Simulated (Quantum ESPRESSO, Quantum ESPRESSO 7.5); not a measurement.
**Al2Se2, 1 layer, stepped through the field along the normal**

Aim: how the results for Al2Se2, 1 layer change with the field along the normal.

Main program and level: Quantum ESPRESSO 7.5; plane-wave DFT, PBE, GBRV ultrasoft pseudopotentials (geometry by pw.x at PBE-D3(BJ), GBRV ultrasoft).

### Step 1. The structure

The cell holds 4 atoms: 2 Se and 2 Al. Its edges and angles: a = 3.806 Å, b = 3.806 Å, c = 21.540 Å, α = 90.0°, β = 90.0°, γ = 120.0°. It derives from Al2Se2. Vacuum lies along c.

Set-up: Cell and atoms are relaxed without a field with a D3(BJ) correction and then held. Sawtooth field with dipole correction, 17 Å of vacuum in the starting cell, Fermi-Dirac smearing of 0.002 Ry; bands along a path at each field.

Members -0.05, 0.1, -0.1, 0.2, -0.2, 0.3 and -0.3 took the same steps and show in the table alone.

### Step 2. Relaxing cell and ions of the reference

What the set-up leaves free in this member is relaxed.

ref.relax.in reads:

```
&control
  prefix = 'ref.relax'
  outdir = './out'
  pseudo_dir = './pseudo'
  nstep = 80
  forc_conv_thr = 0.0004
  calculation = 'vc-relax'
  etot_conv_thr = 1e-06
/
&system
  ibrav = 0
  nat = 4
  ntyp = 2
  ecutwfc = 50
  ecutrho = 250
  vdw_corr = 'grimme-d3'
  dftd3_version = 4
  occupations = 'smearing'
  smearing = 'fd'
  degauss = 0.004
/
&electrons
  conv_thr = 1e-09
  mixing_beta = 0.4
  electron_maxstep = 120
  mixing_mode = 'plain'
/
&ions
/
&cell
  cell_dofree = '2Dxy'
  press_conv_thr = 0.3
/
ATOMIC_SPECIES
  Se  78.9710  se_pbe_v1.uspp.F.UPF
  Al  26.9815  al_pbe_v1.uspp.F.UPF
CELL_PARAMETERS angstrom
  3.80640000000000 0.00000000000000 0.00000000000000
  -1.90320000000000 3.29643909696509 0.00000000000000
  0.00000000000000 0.00000000000000 21.54041475188228
ATOMIC_POSITIONS crystal
  Se  0.333333333300 0.666666666700 0.394607072236
  Al  0.000000000000 0.000000000000 0.443826522658
  Al  0.000000000000 0.000000000000 0.556173477342
  Se  0.333333333300 0.666666666700 0.605392927764
K_POINTS automatic
  12 12 1 0 0 0
```

Run with:

```
OMP_NUM_THREADS=1 mpirun -n 4 pw.x -nk 4 -in ref.relax.in > ref.relax.out
```

Output:

```text
Program PWSCF v.7.5 starts
[citation notice left out]

     Parallel version (MPI & OpenMP), running on       4 processor cores
     Number of MPI processes:                 4
     Threads/MPI process:                     1

     MPI processes distributed on     1 nodes
[...]
Current dimensions of program PWSCF are:
     Max number of different atomic species (ntypx) = 10
     Max number of k-points (npk) =  40000
     Max angular momentum in pseudopotentials (lmaxx) =  4
     Message from routine setup:
     using ibrav=0 with symmetry is DISCOURAGED, use correct ibrav instead

     K-points division:     npool     =       4
     Subspace diagonalization in iterative solution of the eigenvalue problem:
     a serial algorithm will be used

     G-vector sticks info
     --------------------
     sticks:   dense  smooth     PW     G-vecs:    dense   smooth      PW
     Sum         889     721    211               121585    87207   13833

     Using Slab Decomposition

     bravais-lattice index     =            0
     lattice parameter (alat)  =       7.1931  a.u.
     unit-cell volume          =    1823.9383 (a.u.)^3
     number of atoms/cell      =            4
     number of atomic types    =            2
     number of electrons       =        18.00
     number of Kohn-Sham states=           13
     kinetic-energy cutoff     =      50.0000  Ry
     charge density cutoff     =     250.0000  Ry
     scf convergence threshold =      1.0E-09
     mixing beta               =       0.4000
     number of iterations used =            8  plain     mixing
     energy convergence thresh.=      1.0E-06
     force convergence thresh. =      4.0E-04
     press convergence thresh. =      3.0E-01
     Exchange-correlation= SLA  PW   PBE  PBE
                           (   1   4   3   4   0   0   0)
     nstep                     =           80

     celldm(1)=   7.193054  celldm(2)=   0.000000  celldm(3)=   0.000000
     celldm(4)=   0.000000  celldm(5)=   0.000000  celldm(6)=   0.000000

     crystal axes: (cart. coord. in units of alat)
               a(1) = (   1.000000   0.000000   0.000000 )
               a(2) = (  -0.500000   0.866025   0.000000 )
               a(3) = (   0.000000   0.000000   5.658999 )

     reciprocal axes: (cart. coord. in units 2 pi/alat)
               b(1) = (  1.000000  0.577350 -0.000000 )
               b(2) = (  0.000000  1.154701  0.000000 )
               b(3) = (  0.000000 -0.000000  0.176710 )

     PseudoPot. # 1 for Se read from file:
     ./pseudo/se_pbe_v1.uspp.F.UPF
     Pseudo is Ultrasoft + core correction, Zval =  6.0
     Generated by new atomic code, or converted to UPF format
     Using radial grid of  877 points,  6 beta functions with:
                l(1) =   0
                l(2) =   0
                l(3) =   1
                l(4) =   1
                l(5) =   2
                l(6) =   2
     Q(r) pseudized with  8 coefficients,  rinner =    1.300   1.300   1.300
                                                       1.300   1.300

     PseudoPot. # 2 for Al read from file:
     ./pseudo/al_pbe_v1.uspp.F.UPF
     Pseudo is Ultrasoft + core correction, Zval =  3.0
     Generated by new atomic code, or converted to UPF format
     Using radial grid of  893 points,  3 beta functions with:
                l(1) =   0
                l(2) =   1
                l(3) =   2
     Q(r) pseudized with  8 coefficients,  rinner =    0.900   0.900   0.900
                                                       0.900   0.900

     atomic species   valence    mass     pseudopotential
     Se                6.00    78.97100     Se( 1.00)
     Al                3.00    26.98150     Al( 1.00)

     12 Sym. Ops. (no inversion) found

   Cartesian axes

     site n.     atom                  positions (alat units)
         1        Se     tau(   1) = (  -0.0000000   0.5773503   2.2330811  )
         2        Al     tau(   2) = (   0.0000000   0.0000000   2.5116140  )
         3        Al     tau(   3) = (   0.0000000   0.0000000   3.1473853  )
         4        Se     tau(   4) = (  -0.0000000   0.5773503   3.4259181  )

     --------------------------------------------
     DFT-D3 Dispersion Correction (3-body terms):
     --------------------------------------------
       Reference C6 values for interpolation:

         atom   Coordination number   C6
         Al         0.000          1081.08
         Al         0.965           875.51
         Al         1.931           513.50
         Al         2.915           307.19
         Se         0.000           427.35
         Se         0.990           427.57
         Se         1.981           421.05

       Values used:

         atom   Coordination number  R0_AB[au]  C6      C8
         Se         3.121            3.332    421.05  29958.36
         Al         4.185            3.789    307.19  29441.31
         Al         4.185            3.789    307.19  29441.31
         Se         3.121            3.332    421.05  29958.36

         Molecular C6 ( Ry / a.u.^6 ) =      5768.68

     number of k points=    19  Fermi-Dirac smearing, width (Ry)=  0.0040
                       cart. coord. in units 2pi/alat
        k(    1) = (   0.0000000   0.0000000   0.0000000), wk =   0.0138889
        k(    2) = (   0.0000000   0.0962250   0.0000000), wk =   0.0833333
        k(    3) = (   0.0000000   0.1924501   0.0000000), wk =   0.0833333
        k(    4) = (   0.0000000   0.2886751   0.0000000), wk =   0.0833333
        k(    5) = (   0.0000000   0.3849002   0.0000000), wk =   0.0833333
        k(    6) = (   0.0000000   0.4811252   0.0000000), wk =   0.0833333
        k(    7) = (   0.0000000  -0.5773503   0.0000000), wk =   0.0416667
        k(    8) = (   0.0833333   0.1443376   0.0000000), wk =   0.0833333
        k(    9) = (   0.0833333   0.2405626   0.0000000), wk =   0.1666667
        k(   10) = (   0.0833333   0.3367877   0.0000000), wk =   0.1666667
[...]
k(   19) = (   0.3333333   0.5773503   0.0000000), wk =   0.0277778

     Dense  grid:   121585 G-vectors     FFT dimensions: (  40,  40, 216)

     Smooth grid:    87207 G-vectors     FFT dimensions: (  36,  36, 192)

     Estimated max dynamical RAM per process >     198.67 MB

     Estimated total dynamical RAM >     705.62 MB

     Initial potential from superposition of free atoms

     starting charge      17.9949, renormalised to      18.0000

     negative rho (up, down):  1.482E-04 0.000E+00
     Starting wfcs are   16 randomized atomic wfcs

     total cpu time spent up to now is        1.3 secs

[...]
new unit-cell volume =   1823.06918 a.u.^3 (   270.15098 Ang^3 )
     density =      1.30252 g/cm^3

CELL_PARAMETERS (angstrom)
   3.805493000  -0.000000000   0.000000000
  -1.902746500   3.295653612   0.000000000
   0.000000000   0.000000000  21.540414752

ATOMIC_POSITIONS (crystal)
Se               0.3333333333        0.6666666667        0.3923887634
Al               0.0000000000        0.0000000000        0.4425084825
Al              -0.0000000000        0.0000000000        0.5574915175
Se               0.3333333333        0.6666666667        0.6076112366

[...]
NEW-OLD atomic charge density approx. for the potential
     New effective cutoffs (rho, wfc):  250.06   50.02

     negative rho (up, down):  2.756E-04 0.000E+00

     total cpu time spent up to now is       50.3 secs

     per-process dynamical memory:   119.8 Mb

[...]
!    total energy              =    -100.88760441 Ry
[...]
Total force =     0.026873     Total SCF correction =     0.000051
[...]
number of bfgs steps    =   3
[...]
new trust radius        =       0.0595962416 bohr
[...]
!    total energy              =    -100.88970097 Ry
[...]
Total force =     0.019010     Total SCF correction =     0.000010
[...]
number of bfgs steps    =   4
[...]
new trust radius        =       0.0893943624 bohr
[...]
!    total energy              =    -100.89158909 Ry
[...]
Total force =     0.008084     Total SCF correction =     0.000002
[...]
number of bfgs steps    =   5
[...]
new trust radius        =       0.0726887744 bohr
[...]
!    total energy              =    -100.89221604 Ry
[...]
Total force =     0.002540     Total SCF correction =     0.000004
[...]
number of bfgs steps    =   6
[...]
new trust radius        =       0.0174967470 bohr
[...]
!    total energy              =    -100.89239402 Ry
[...]
Total force =     0.003521     Total SCF correction =     0.000003
[...]
number of bfgs steps    =   7
[...]
new trust radius        =       0.0192464217 bohr
[...]
!    total energy              =    -100.89262273 Ry
[...]
Total force =     0.004125     Total SCF correction =     0.000001
[...]
number of bfgs steps    =   8
[...]
new trust radius        =       0.0288696326 bohr
[...]
!    total energy              =    -100.89291527 Ry
[...]
Total force =     0.004108     Total SCF correction =     0.000003
[...]
number of bfgs steps    =   9
[...]
new trust radius        =       0.0433044489 bohr
[...]
!    total energy              =    -100.89317497 Ry
[...]
Total force =     0.002974     Total SCF correction =     0.000006
[...]
number of bfgs steps    =  10
[...]
new trust radius        =       0.0139017572 bohr
[...]
Self-consistent Calculation

     iteration #  1     ecut=    50.00 Ry     beta= 0.40
     Davidson diagonalization with overlap
     ethr =  1.00E-06,  avg # of iterations =  2.9

     Threshold (ethr) on eigenvalues was too large:
     Diagonalizing with lowered threshold

     Davidson diagonalization with overlap
     ethr =  2.15E-08,  avg # of iterations =  3.3

     negative rho (up, down):  2.170E-04 0.000E+00

     total cpu time spent up to now is      173.7 secs

     total energy              =    -100.89320825 Ry
     estimated scf accuracy    <       0.00000730 Ry

[...]
iteration #  7     ecut=    50.00 Ry     beta= 0.40
[...]
negative rho (up, down):  2.178E-04 0.000E+00

[...]
End of self-consistent calculation

          k = 0.0000 0.0000 0.0000 ( 10789 PWs)   bands (ev):

   -15.2560 -15.1661  -7.3708  -5.2076  -2.7995  -2.7995  -2.7308  -2.7308
    -2.2824   0.8585   1.5429   3.0288   3.0288

          k =-0.0000 0.0981 0.0000 ( 10818 PWs)   bands (ev):

   -15.2001 -15.1121  -7.3152  -5.1720  -3.3182  -3.2236  -2.9043  -2.8284
    -2.1943   1.2931   1.9414   2.6797   3.1587

          k =-0.0000 0.1961 0.0000 ( 10836 PWs)   bands (ev):

   -15.0397 -14.9576  -7.1752  -5.1673  -4.2711  -4.1000  -3.1634  -3.0723
    -2.1271   1.6133   1.8606   3.0761   3.3922

          k =-0.0000 0.2942 0.0000 ( 10864 PWs)   bands (ev):

   -14.7996 -14.7271  -7.0808  -5.7163  -5.0861  -4.3690  -3.4699  -3.3641
    -2.1579   0.8516   1.7785   3.0004   3.4588

          k =-0.0000 0.3923 0.0000 ( 10904 PWs)   bands (ev):

   -14.5280 -14.4679  -7.3030  -6.5451  -5.3194  -4.1497  -3.7371  -3.6209
    -2.3974   0.2903   1.4246   2.5290   2.5830

          k =-0.0000 0.4903 0.0000 ( 10916 PWs)   bands (ev):

   -14.3021 -14.2541  -7.7028  -7.1506  -5.0565  -3.9140  -3.9021  -3.7919
    -2.8308   0.0171   1.1458   2.0457   2.2448

[...]
the Fermi energy is    -1.0462 ev

!    total energy              =    -100.89321052 Ry
     estimated scf accuracy    <          2.9E-11 Ry
     smearing contrib. (-TS)   =      -0.00000000 Ry
     internal energy E=F+TS    =    -100.89321052 Ry

     The total energy is F=E-TS. E is the sum of the following terms:
     one-electron contribution =    -261.96647277 Ry
     hartree contribution      =     134.87476413 Ry
     xc contribution           =     -67.96785087 Ry
     ewald contribution        =      94.22926492 Ry
     DFT-D3 Dispersion         =      -0.06291592 Ry

     convergence has been achieved in   7 iterations

     negative rho (up, down):  2.178E-04 0.000E+00

     Forces acting on atoms (cartesian axes, Ry/au):

     atom    1 type  1   force =    -0.00000000   -0.00000000   -0.00001677
     atom    2 type  2   force =    -0.00000000    0.00000000    0.00120258
     atom    3 type  2   force =     0.00000000   -0.00000000   -0.00120258
     atom    4 type  1   force =     0.00000000    0.00000000    0.00001677

     Total force =     0.001701     Total SCF correction =     0.000014

     Computing stress (Cartesian axis) and pressure

     negative rho (up, down):  2.178E-04 0.000E+00
          total   stress  (Ry/bohr**3)                   (kbar)     P=       -0.09
   0.00000082   0.00000000   0.00000000            0.12        0.00        0.00
   0.00000000   0.00000082   0.00000000            0.00        0.12        0.00
   0.00000000   0.00000000  -0.00000350            0.00        0.00       -0.51

     Energy error            =      3.6E-05 Ry
     Gradient error          =      1.2E-03 Ry/Bohr
     Cell gradient error     =      1.2E-01 kbar

     number of scf cycles    =  12
     number of bfgs steps    =  11

     enthalpy           old  =    -100.8931749662 Ry
     enthalpy           new  =    -100.8932105163 Ry

     CASE: enthalpy          _new < enthalpy          _old

     new trust radius        =       0.0039084621 bohr
     new conv_thr            =            3.0E-11 Ry

     new unit-cell volume =   1756.24067 a.u.^3 (   260.24802 Ang^3 )
     density =      1.35208 g/cm^3

CELL_PARAMETERS (angstrom)
   3.735092554   0.000000000   0.000000000
  -1.867546277   3.234685037   0.000000000
   0.000000000   0.000000000  21.540414752

ATOMIC_POSITIONS (crystal)
Se               0.3333333333        0.6666666667        0.3860031432
Al               0.0000000000        0.0000000000        0.4405106925
Al              -0.0000000000        0.0000000000        0.5594893075
Se               0.333
```

Elapsed: 4 min, on 4 MPI ranks of Arm Neoverse V2, shared host; peak memory 0.94 GiB.

Relaxation path:

```tsv
step	energy less that of the first step (eV)	largest force (eV/Å)	volume (Å³)
1	0.0000	0.6191	270.28
2	-0.0237	0.5954	270.29
3	-0.0442	0.5507	270.27
4	-0.0693	0.4709	270.15
5	-0.0979	0.3425	269.81
6	-0.1235	0.1455	268.95
7	-0.1321	0.0451	267.69
8	-0.1345	0.0524	266.80
9	-0.1376	0.0584	265.60
10	-0.1416	0.0609	263.79
11	-0.1451	0.0509	261.09
12	-0.1456	0.0309	260.22
13	-0.1457	0.0157	260.25
14	-0.1457	0.0036	260.36
15	-0.1457	0.0012	260.38
16	-0.1456	0.0011	260.38
```

```tsv
cell as run	before	after	change
a (Å)	3.806	3.736	-1.8 %
b (Å)	3.806	3.736	-1.8 %
```

The atoms that moved most (Å, along periodic axes as changes of fractional coordinates times the final cell, across vacuum about the mean position):

```tsv
atom	dx	dy	dz	length
Se4	0.000	0.000	0.184	0.184
Se1	0.000	0.000	-0.184	0.184
Al2	0.000	0.000	-0.070	0.070
Al3	0.000	0.000	0.070	0.070
```

Final coordinates:

```xyz
4
Lattice="3.7360 0.0000 0.0000 -1.8680 3.2355 0.0000 0.0000 0.0000 21.5404" Properties=species:S:1:pos:R:3
Se    0.0000    2.1570    8.3156
Al    0.0000    0.0000    9.4897
Al    0.0000    0.0000   12.0507
Se    0.0000    2.1570   13.2248
```

 The last row is no step: it is a fresh SCF in the final cell with a new plane-wave basis, +0 meV from the row before.

This step gave:

| Quantity | Value |
| --- | --- |
| free energy | -1372.7221 eV |
| Fermi energy | -1.049 eV |

(Continued in part 2 of 4.)

[Logs are printed without paths, hosts, clocks, repeated set-up lines and the standing remarks that a program may print on its own settings, such as how far it seeks lower states.]

[Hosts, paths, dates, database ids (printed as entryN), source tags and the programs' standing remarks are cut or masked in the printed files.]

[Maps of the electrostatic potential energy from the unnamed code leave out the sawtooth potential of an applied field or a dipole correction, so their vacuum need not be flat; planar profiles and work functions include it.]
